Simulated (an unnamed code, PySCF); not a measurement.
Series GeXY, Y = methyl, computed as singlets and as triplets. All species are isolated molecules in the gas phase. One relaxed conformer stands for each flexible species; it need not be the lowest. Strings in code marks are SMILES.

Quantity: adiabatic spin-state energy, in eV.

Level 1: BLYP/cc-pVTZ // B3LYP-D3(BJ)/def2-TZVP (unnamed code)
Level 2: PBE-D3(BJ)/def2-TZVP // B3LYP-D3(BJ)/def2-TZVP (PySCF)
Level 3: PBE0/cc-pVTZ // B3LYP-D3(BJ)/def2-TZVP (unnamed code)
Level 4: PBE/6-31G* // B3LYP-D3(BJ)/def2-TZVP (PySCF)

| species | level 2 | level 3 | level 4 |
|---|---|---|---|
| `[CH3][Ge][NH2]`: multiplicity 3 minus multiplicity 1 | 1.88 | 1.82 | 1.82 |
| `[CH3][Ge][C]#N`: multiplicity 3 minus multiplicity 1 | 1.36 | 1.28 | 1.31 |
| `C=[CH][Ge][CH3]`: multiplicity 3 minus multiplicity 1 | 1.17 | 1.13 | 1.19 |
| `[CH3][Ge][SiH3]`: multiplicity 3 minus multiplicity 1 | 0.77 | 0.67 | 0.77 |
| `[CH3][Ge][F]`: multiplicity 3 minus multiplicity 1 | 1.99 | 1.92 | 1.96 |

What does level 1 give for each?


- `[CH3][Ge][NH2]`: multiplicity 3 minus multiplicity 1: 1.97
- `[CH3][Ge][C]#N`: multiplicity 3 minus multiplicity 1: 1.52
- `C=[CH][Ge][CH3]`: multiplicity 3 minus multiplicity 1: 1.35
- `[CH3][Ge][SiH3]`: multiplicity 3 minus multiplicity 1: 0.92
- `[CH3][Ge][F]`: multiplicity 3 minus multiplicity 1: 2.10
